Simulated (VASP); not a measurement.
# HgPb with PBE + TS: from relaxation to properties, part 5 of 5

What structure does HgPb take at this level, and what are its properties? The cell is invented: it takes the structure of a Materials Project entry for CaPb (space group 123 there), with some of its atoms replaced by other elements, volume scaled by an estimate. It may not be a known or stable phase. The atoms of the start are displaced at random from the sites of a P4/mmm cell.

VASP 6.6.1, plane waves and PAW; the level of theory is named at each step.

Still holding for the runs below: The k-mesh is coarse for a metal.

So far. Step 10 (Volume scan with PBE + TS, volume scale 0.96): The run ends at a pressure of 2.04 GPa.

## (11) Volume scan with PBE + TS, volume scale 0.98

Level of this step: PBE with TS; plane waves and PAW (Pb_d, Hg); invented cell (VASP).

File INCAR:

```
SYSTEM = HgPb
PREC = Accurate
ENCUT = 400
EDIFF = 1E-06
NELM = 100
ISMEAR = 1
SIGMA = 0.2
LREAL = .FALSE.
ALGO = Normal
GGA = PE
IVDW = 20
LORBIT = 11
LWAVE = .FALSE.
LCHARG = .FALSE.
ISIF = 2
```

File POSCAR:

```
HgPb
1.0
    3.5582614635      0.0000000000      0.0000000000
    0.0000000000      3.5582614635      0.0000000000
    0.0000000000      0.0000000000      4.1971440583
Pb Hg
1 1
Direct
    0.0000000000      0.0000000000      0.0000000000
    0.5000000000      0.5000000000      0.5000000000
```

File KPOINTS:

```
Automatic mesh
0
Gamma
8 8 6
0 0 0
```

PAW data sets: Pb_d and Hg (PBE family, release 64).

On the command line:

```sh
$ mpirun -np 1 vasp_std
```

Numbers of over 12 decimals in the logs are rounded to 6 here.

The program printed:

```text
[... set-up lines as in an earlier step ...]
 entering main loop
       N       E                     dE             d eps       ncg     rms          rms(c)
DAV:   1     0.208730726836E+03    0.20873E+03   -0.11530E+04  2048   0.142E+03
DAV:   2     0.600772184469E+01   -0.20272E+03   -0.19883E+03  2061   0.381E+02
DAV:   3    -0.362286259873E+01   -0.96306E+01   -0.95591E+01  2568   0.985E+01
DAV:   4    -0.377772088992E+01   -0.15486E+00   -0.15480E+00  2381   0.131E+01
[...]
DAV:   9    -0.366474120723E+01    0.52164E-04   -0.85458E-04  2408   0.332E-01    0.254E-02
DAV:  10    -0.366475369085E+01   -0.12484E-04   -0.94970E-05  2247   0.117E-01    0.142E-02
DAV:  11    -0.366475285201E+01    0.83884E-06   -0.69183E-06  2537   0.284E-02
 augmentation electrons   27.813785
 total        electrons   27.813785
 augmentation electrons   13600.1434124755
 total        electrons   13600.1434124755
 augmentation electrons   12.011761
 soft         electrons   15.802025
 total        electrons   27.813786
 translations:           2           2           2
   1 F= -.42759222E+01 E0= -.42771630E+01  d E =0.372246E-02
```

Run time: 34 s. Hardware: 1 MPI rank of Intel Xeon Platinum 8488C (Sapphire Rapids), shared host; peak memory 0.17 GiB.

OUTCAR, selected parts (step 11):

```text
  Edisp (eV):   -0.61117

  Total       0.30975     0.30975     0.35138     0.00000     0.00000    -0.00000
  in kB       9.33873     9.33873    10.59385     0.00000     0.00000    -0.00000
  external pressure =        9.76 kB  Pullay stress =        0.00 kB

 POSITION                                       TOTAL-FORCE (eV/Angst)
 -----------------------------------------------------------------------------------
      0.00000      0.00000      0.00000         0.000000      0.000000      0.000000
      1.77913      1.77913      2.09857         0.000000      0.000000      0.000000
 -----------------------------------------------------------------------------------
    total drift:                                0.000000      0.000000     -0.000000

  FREE ENERGIE OF THE ION-ELECTRON SYSTEM (eV)
  ---------------------------------------------------
  free  energy   TOTEN  =        -4.2759222217 eV

  energy  without entropy=       -4.2796446812  energy(sigma->0) =       -4.27716304

[... 1 part as in an earlier step ...]

[... 2 further parts left out ...]
[key lines of the parts left out:]
E-fermi :   5.5228
```

The pressure falls from 2.04 to 0.98 GPa.

The run ends at a pressure of 0.98 GPa.

## (12) Volume scan with PBE + TS, volume scale 1

INCAR is that of step 11.

File POSCAR:

```
HgPb
1.0
    3.5823045000      0.0000000000      0.0000000000
    0.0000000000      3.5823045000      0.0000000000
    0.0000000000      0.0000000000      4.2255040000
Pb Hg
1 1
Direct
    0.0000000000      0.0000000000      0.0000000000
    0.5000000000      0.5000000000      0.5000000000
```

KPOINTS is that of step 11.

On the command line:

```sh
$ mpirun -np 1 vasp_std
```

The program printed:

```text
[... set-up lines as in an earlier step ...]
 entering main loop
       N       E                     dE             d eps       ncg     rms          rms(c)
[... 11 cycles as in an earlier step ...]
 augmentation electrons   27.850022
 total        electrons   27.850022
 augmentation electrons   13875.2145321089
 total        electrons   13875.2145321089
 augmentation electrons   12.052189
 soft         electrons   15.797834
 total        electrons   27.850023
 translations:           2           2           2
   1 F= -.42802975E+01 E0= -.42814575E+01  d E =0.347992E-02
```

Wall time 39 s (1 MPI rank); peak memory 0.17 GiB.

From OUTCAR (step 12):

```text
  Edisp (eV):   -0.59804

[... 6 parts as in an earlier step ...]

[... 1 further part left out ...]
[key lines of the parts left out:]
E-fermi :   5.3246
```

The pressure falls from 0.98 to 0.04 GPa.

The run ends at a pressure of 0.04 GPa.

## (13) Volume scan with PBE + TS, volume scale 1.02

INCAR is that of step 12.

File POSCAR:

```
HgPb
1.0
    3.6060290623      0.0000000000      0.0000000000
    0.0000000000      3.6060290623      0.0000000000
    0.0000000000      0.0000000000      4.2534882857
Pb Hg
1 1
Direct
    0.0000000000      0.0000000000      0.0000000000
    0.5000000000      0.5000000000      0.5000000000
```

KPOINTS is that of step 12.

On the command line:

```sh
$ mpirun -np 1 vasp_std
```

The program printed:

```text
[... set-up lines as in an earlier step ...]
 entering main loop
       N       E                     dE             d eps       ncg     rms          rms(c)
DAV:   1     0.208785582309E+03    0.20879E+03   -0.11510E+04  2056   0.140E+03
DAV:   2     0.620847461460E+01   -0.20258E+03   -0.19823E+03  2070   0.381E+02
DAV:   3    -0.363876217382E+01   -0.98472E+01   -0.98117E+01  2587   0.987E+01
DAV:   4    -0.379384095657E+01   -0.15508E+00   -0.15500E+00  2424   0.132E+01
[...]
DAV:   9    -0.369277735823E+01    0.26487E-04   -0.80948E-04  2353   0.314E-01    0.245E-02
DAV:  10    -0.369278995838E+01   -0.12600E-04   -0.95978E-05  2290   0.117E-01    0.144E-02
DAV:  11    -0.369278948413E+01    0.47425E-06   -0.70991E-06  2498   0.283E-02
 augmentation electrons   27.886497
 total        electrons   27.886497
 augmentation electrons   14150.2852535753
 total        electrons   14150.2852535753
 augmentation electrons   12.092541
 soft         electrons   15.793958
 total        electrons   27.886499
 translations:           2           2           2
   1 F= -.42787313E+01 E0= -.42798193E+01  d E =0.326386E-02
```

Wall time 41 s (1 MPI rank); peak memory 0.17 GiB.

Parts of OUTCAR (step 13):

```text
  Edisp (eV):   -0.58594

  Total      -0.24749    -0.24749    -0.30565     0.00000     0.00000     0.00000
  in kB      -7.16903    -7.16903    -8.85396     0.00000     0.00000     0.00000
  external pressure =       -7.73 kB  Pullay stress =        0.00 kB

 POSITION                                       TOTAL-FORCE (eV/Angst)
 -----------------------------------------------------------------------------------
      0.00000      0.00000      0.00000         0.000000      0.000000      0.000000
      1.80301      1.80301      2.12674         0.000000      0.000000      0.000000
 -----------------------------------------------------------------------------------
    total drift:                                0.000000      0.000000     -0.000000

  FREE ENERGIE OF THE ION-ELECTRON SYSTEM (eV)
  ---------------------------------------------------
  free  energy   TOTEN  =        -4.2787312970 eV

  energy  without entropy=       -4.2819951600  energy(sigma->0) =       -4.27981925

[... 1 part as in an earlier step ...]

[... 2 further parts left out ...]
[key lines of the parts left out:]
E-fermi :   5.1341
```

The pressure falls from 0.04 to -0.77 GPa.

The run ends at a pressure of -0.77 GPa.

## (14) Volume scan with PBE + TS, volume scale 1.04

INCAR is that of step 13.

File POSCAR:

```
HgPb
1.0
    3.6294454915      0.0000000000      0.0000000000
    0.0000000000      3.6294454915      0.0000000000
    0.0000000000      0.0000000000      4.2811091135
Pb Hg
1 1
Direct
    0.0000000000      0.0000000000      0.0000000000
    0.5000000000      0.5000000000      0.5000000000
```

KPOINTS is that of step 13.

On the command line:

```sh
$ mpirun -np 1 vasp_std
```

The program printed:

```text
[... set-up lines as in an earlier step ...]
 entering main loop
       N       E                     dE             d eps       ncg     rms          rms(c)
DAV:   1     0.208621575308E+03    0.20862E+03   -0.11549E+04  2072   0.139E+03
DAV:   2     0.613543681912E+01   -0.20249E+03   -0.19849E+03  2063   0.375E+02
DAV:   3    -0.362455898025E+01   -0.97600E+01   -0.96987E+01  2563   0.977E+01
DAV:   4    -0.379204694208E+01   -0.16749E+00   -0.16740E+00  2381   0.136E+01
[...]
DAV:   9    -0.369712199401E+01    0.12946E-04   -0.76239E-04  2387   0.302E-01    0.240E-02
DAV:  10    -0.369713510394E+01   -0.13110E-04   -0.91523E-05  2246   0.115E-01    0.141E-02
DAV:  11    -0.369713491468E+01    0.18926E-06   -0.70241E-06  2541   0.281E-02
 augmentation electrons   27.923189
 total        electrons   27.923189
 augmentation electrons   14425.3556329697
 total        electrons   14425.3556329697
 augmentation electrons   12.132798
 soft         electrons   15.790393
 total        electrons   27.923191
 translations:           2           2           2
   1 F= -.42719476E+01 E0= -.42729794E+01  d E =0.309537E-02
```

The job ended after 45 s (1 MPI rank; peak memory 0.17 GiB).

Parts of OUTCAR (step 14):

```text
  Edisp (eV):   -0.57481

  Total      -0.48727    -0.48727    -0.59891     0.00000     0.00000    -0.00000
  in kB     -13.84329   -13.84329   -17.01527     0.00000     0.00000    -0.00000
  external pressure =      -14.90 kB  Pullay stress =        0.00 kB

 POSITION                                       TOTAL-FORCE (eV/Angst)
 -----------------------------------------------------------------------------------
      0.00000      0.00000      0.00000         0.000000      0.000000      0.000000
      1.81472      1.81472      2.14055         0.000000      0.000000      0.000000
 -----------------------------------------------------------------------------------
    total drift:                                0.000000      0.000000     -0.000000

  FREE ENERGIE OF THE ION-ELECTRON SYSTEM (eV)
  ---------------------------------------------------
  free  energy   TOTEN  =        -4.2719475851 eV

  energy  without entropy=       -4.2750429510  energy(sigma->0) =       -4.27297937

[... 1 part as in an earlier step ...]

[... 2 further parts left out ...]
[key lines of the parts left out:]
E-fermi :   4.9510
```

The pressure falls from -0.77 to -1.49 GPa.

The run ends at a pressure of -1.49 GPa.

## (15) Volume scan with PBE + TS, volume scale 1.06

A prediction first. A least-squares parabola for the 6 pressures of evenly scaled cells so far, P = 0.04 -43.9 t +131 t² GPa with t = ln(V/V₁) and V₁ the volume at scale 1, gives -2.08 GPa at t = +0.0583.

INCAR is that of step 14.

File POSCAR:

```
HgPb
1.0
    3.6525636020      0.0000000000      0.0000000000
    0.0000000000      3.6525636020      0.0000000000
    0.0000000000      0.0000000000      4.3083780596
Pb Hg
1 1
Direct
    0.0000000000      0.0000000000      0.0000000000
    0.5000000000      0.5000000000      0.5000000000
```

KPOINTS is that of step 14.

On the command line:

```sh
$ mpirun -np 1 vasp_std
```

The program printed:

```text
[... set-up lines as in an earlier step ...]
 entering main loop
       N       E                     dE             d eps       ncg     rms          rms(c)
DAV:   1     0.207892765468E+03    0.20789E+03   -0.11533E+04  2056   0.140E+03
DAV:   2     0.628205683506E+01   -0.20161E+03   -0.19774E+03  2067   0.377E+02
DAV:   3    -0.362028580730E+01   -0.99023E+01   -0.98511E+01  2554   0.979E+01
DAV:   4    -0.378568298069E+01   -0.16540E+00   -0.16533E+00  2363   0.135E+01
[...]
DAV:   9    -0.369605588570E+01    0.59877E-05   -0.76660E-04  2319   0.298E-01    0.236E-02
DAV:  10    -0.369606939815E+01   -0.13512E-04   -0.92237E-05  2290   0.115E-01    0.143E-02
DAV:  11    -0.369606932449E+01    0.73655E-07   -0.67389E-06  2545   0.271E-02
 augmentation electrons   27.960065
 total        electrons   27.960065
 augmentation electrons   14700.4257252066
 total        electrons   14700.4257252066
 augmentation electrons   12.172986
 soft         electrons   15.787080
 total        electrons   27.960066
 translations:           2           2           2
   1 F= -.42606579E+01 E0= -.42616509E+01  d E =0.297878E-02
```

Wall time 38 s (1 MPI rank); peak memory 0.17 GiB.

OUTCAR, selected parts (step 15):

```text
  Edisp (eV):   -0.56459

  Total      -0.70179    -0.70179    -0.86639     0.00000     0.00000    -0.00000
  in kB     -19.56177   -19.56177   -24.14993     0.00000     0.00000    -0.00000
  external pressure =      -21.09 kB  Pullay stress =        0.00 kB

 POSITION                                       TOTAL-FORCE (eV/Angst)
 -----------------------------------------------------------------------------------
      0.00000      0.00000      0.00000         0.000000      0.000000      0.000000
      1.82628      1.82628      2.15419         0.000000      0.000000      0.000000
 -----------------------------------------------------------------------------------
    total drift:                                0.000000      0.000000     -0.000000

  FREE ENERGIE OF THE ION-ELECTRON SYSTEM (eV)
  ---------------------------------------------------
  free  energy   TOTEN  =        -4.2606579366 eV

  energy  without entropy=       -4.2636367206  energy(sigma->0) =       -4.26165086

[... 1 part as in an earlier step ...]

[... 2 further parts left out ...]
[key lines of the parts left out:]
E-fermi :   4.7750
```

The pressure falls from -1.49 to -2.11 GPa. The parabola predicted -2.08 GPa, +0.03 GPa off.

## (16) Comparing the runs

Times are for 1 MPI rank of Intel Xeon Platinum 8488C (Sapphire Rapids), shared host. The runs compared:

```csv
no.,volume scale,energy above the lowest point (meV/atom),pressure (GPa),time,memory (GiB)
1,0.94,17.13,3.262,30 s,0.17
2,0.96,7.69,2.042,43 s,0.17
3,0.98,2.15,0.9757,34 s,0.17
4,1,0,0.04076,39 s,0.17
5,1.02,0.82,-0.7731,41 s,0.17
6,1.04,4.24,-1.490,45 s,0.17
7,1.06,9.9,-2.109,38 s,0.17
```

## (17) Fit for PBE + TS

This step: Birch-Murnaghan fit, PBE with TS; plane waves and PAW; invented cell (VASP 6.6.1).

No new run; the numbers come from the runs before.

Numbers from this step:

```yaml
pressure_derivative_of_the_bulk_modulus: 5.835
r_m_s_error_of_the_fit: 2.10e-6 eV/atom
minimum_inside_the_sampled_range: yes
bulk_modulus: 42.77 GPa
equilibrium_volume_of_the_fit: 27.22 Å³/atom
```

Energy above the fitted minimum against volume:

```csv
volume (Å³/atom),energy above the fitted minimum (eV/atom)
25.49,0.0172
26.03,0.00775
26.57,0.00221
27.11,6.0e-5
27.66,8.8e-4
28.20,0.00430
28.74,0.00996
```

The fit over cells of fixed shape and fractional positions puts the volume +0.41 % from the relaxed one.

## (18) What came out

| Item | Value |
| --- | --- |
| relaxed volume | 27.11 Å³/atom |
| relaxed conventional cell a, b, c | 3.582, 3.582, 4.226 Å |
| space group after relaxing, within 0.02 Å (lengths above averaged to it) | P4/mmm (No. 123) |
| band gap | none, a metal |
| DOS at the Fermi level | 0.997 states/eV/cell |
| band gap (PBE + TS + SOC) | none, a metal |
| bulk modulus from the fit | 42.8 GPa |
| volume from the fit | 27.2 Å³/atom |

What this shows: With PBE + TS, HgPb relaxes to 27.11 Å³/atom in space group P4/mmm, comes out as a metal and has a bulk modulus of 42.8 GPa at fixed shape and positions, an upper bound. Bands along the symmetry lines (PBE + TS): Of the bands kept, 2 cross the Fermi level on this path. Bands along the symmetry lines (PBE + TS + SOC): Of the bands kept, 4 cross the Fermi level on this path (spinor bands, one electron each). LASPH was switched on together with spin-orbit coupling, so shifts put down to the coupling hold both changes, and that of the mesh where it differs. The k-sampling is coarse for a metal, so the Fermi level, pressures and the shape of the cell carry errors. No search among competing phases was made. All values are for a static lattice at zero temperature.

[Lines on the potential files, build, host, timing and source positions are cut from VASP's logs without a mark.]

[Logs are printed without paths, hosts, clocks, repeated set-up lines and the standing remarks that a program may print on its own settings, such as how far it seeks lower states.]

[Hosts, paths, dates, database ids (printed as entryN), source tags and the programs' standing remarks are cut or masked in the printed files.]

[A measured line is paired with the nearest computed mode of its activity, which favours agreement.]

[In band tables of VASP the shares of atoms and orbitals are scaled to a sum of 1 inside the atoms' spheres.]
